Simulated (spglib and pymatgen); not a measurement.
```
CELL_PARAMETERS angstrom
      7.82853     0.00000     0.00000
     -3.91427     6.77971     0.00000
      0.00000     0.00000     3.26734
ATOMIC_POSITIONS crystal
  Hf 0.00000 0.39353 0.50000
  Hf 0.39353 0.00000 0.50000
  Hf 0.60647 0.60647 0.50000
  Hf 0.00000 0.74999 0.00000
  Hf 0.74999 0.00000 0.00000
  Hf 0.25001 0.25001 0.00000
  Al 0.33333 0.66667 0.00000
  Al 0.66667 0.33333 0.00000
  Fe 0.00000 0.00000 0.50000
```

Compute the reciprocal basis b1, b2, b3 (a_i·b_j = 2π δ_ij).

rows in 1/Å:
```
0.8026  0.4634  0.0000
0.0000  0.9268  0.0000
0.0000  0.0000  1.9230
```

Zone volume 1.430 Å⁻³.

Reduce the Γ-centred 4×4×8 Monkhorst–Pack mesh by symmetry and time reversal: how many points are left?

20 of 128.

Structure: Materials Project mp-1224393, relaxed with DFT. Worked out with spglib and pymatgen to 0.01 Å.
